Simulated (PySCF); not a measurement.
Gas-phase reaction: Sn(CH₃)₄ + 2 C + 2 Cl₂ → SnH₃Cl + 3 C₂H₃Cl

Energies from PySCF, thermal terms from the rigid-rotor harmonic-oscillator model, ideal gas at 1 bar. † marks an energy on the PBE0/def2-TZVP geometry and frequencies. MP2 and CCSD(T) freeze the core. Open shells (unrestricted): C (multiplicity 3, electronic degeneracy 9); the rest are closed-shell singlets. Spin-orbit splitting is ignored; it lowers the true energy and changes the entropy of C. Sn: scalar-relativistic def2 core potential, no spin-orbit coupling. SnH₃Cl: computed as isolated molecules; such fragments, hydroxides, amides, oligomers or adducts are transient or little studied in the gas. MP2 isn't extrapolated to the basis-set limit; its ΔH°(298 K) is -1419.2 kJ in def2-SVP and -1370.7 kJ in def2-TZVPP. CCSD(T) isn't extrapolated to the basis-set limit. The harmonic model lacks anharmonicity and excited electronic states, which grow with temperature; levels with a mode under 35 cm⁻¹ are left out. Internal rotation in Sn(CH₃)₄ is treated as a harmonic vibration of one conformer, which makes the entropy rough.

| level | ΔE electronic, kJ | ΔH°(298 K), kJ | ΔS°(298 K), J/K | ΔG°(1000 K), kJ |
|---|---|---|---|---|
| CCSD(T)/def2-SVP† | -1370 | -1374 | -107 | -1250 |
| MP2/def2-SVP† | -1415 | -1419 | -107 | -1295 |
| PBE0/def2-SVP† | -1452 | -1456 | -107 | -1332 |
| LDA/def2-TZVP† | -1584 | -1589 | -107 | -1465 |
| ωB97M-V/def2-TZVP† | -1365 | -1369 | -107 | -1245 |
ΔH° is lowest at LDA/def2-TZVP† and highest at ωB97M-V/def2-TZVP†. No reference value is set beside these.
